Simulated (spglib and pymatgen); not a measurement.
## Ca₂ZnGa₃: a form to analyse

An unreduced description of a crystal follows.

```
CELL_PARAMETERS angstrom
     10.33649     2.23216    -5.30727
     -5.05438    -4.46432     5.30727
     -5.28212    -2.23216     0.00000
ATOMIC_POSITIONS crystal
  Ca 0.33475 0.48123 0.90043
  Ca 0.83375 0.39614 0.56961
  Ga 0.64083 0.77407 0.62083
  Ga 0.52657 0.09894 0.85683
  Ga 0.02779 0.77929 0.99735
  Zn 0.14583 0.10620 0.46157
```

Problem. Determine the space group and list the independent atoms.

Solution. Monoclinic, point group m, Pearson symbol mS12; the primitive cell holds 6 atoms. Sites, in one of the equivalent choices of origin:

Space group Cm (No. 8); a = 10.564 Å, b = 4.464 Å, c = 7.329 Å, α = 90.00°, β = 133.60°, γ = 90.00°

```tsv
atom	site	symmetry	x	y	z
Ca	2a	m	0.0419	0.5000	0.7921
Ca	2a	m	0.4568	0.0000	0.2080
Zn	2a	m	0.1669	0.0000	0.6060
Ga	2a	m	0.3400	0.5000	0.3971
Ga	2a	m	0.3348	0.5000	0.7788
Ga	2a	m	0.1596	0.0000	0.2180
```

Coordinates from mp-1227660 of the Materials Project (computed, not measured). (spglib and pymatgen; tolerance 0.01 Å.)
